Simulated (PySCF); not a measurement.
Gas-phase reaction: WF6 + H2O ⇌ WF5OH + HF

Computed with PySCF (xtb for GFN2) and rigid-rotor harmonic-oscillator thermochemistry at 1 bar. † marks an energy on the PBE0/def2-TZVP geometry and frequencies; other levels use their own. CCSD(T) freezes the core. All species are closed-shell singlets. B3LYP is the form with VWN-RPA correlation. W: scalar-relativistic def2 core potential, no spin-orbit coupling. WF5OH: computed as isolated molecules; such fragments, hydroxides, amides, oligomers or adducts are transient or little studied in the gas. CCSD(T) isn't extrapolated to the basis-set limit. Warning, large T1 diagnostic: WF5OH, WF6 (CCSD(T)/def2-SVP†). Warning, point group unlike the PBE0 one: WF5OH (GFN2-xTB).

```
level               ΔH°(298 K), kJ
------------------  --------------
B3LYP/def2-TZVP†                 …
BLYP/def2-TZVP†                 22
CCSD(T)/def2-SVP†                8
GFN2-xTB                         …
M06-2X/def2-TZVP†                …
PBE0/def2-QZVP†                 18
PBE0/def2-SVP†                   …
r2SCAN/def2-TZVP†               19
ωB97M-V/def2-TZVP†              15
ωB97X-V/def2-TZVP†              17
```

### Question
Complete the blanks.

### Answer

- B3LYP/def2-TZVP†, ΔH°(298 K), kJ: 17
- GFN2-xTB, ΔH°(298 K), kJ: 87
- M06-2X/def2-TZVP†, ΔH°(298 K), kJ: 6
- PBE0/def2-SVP†, ΔH°(298 K), kJ: 13
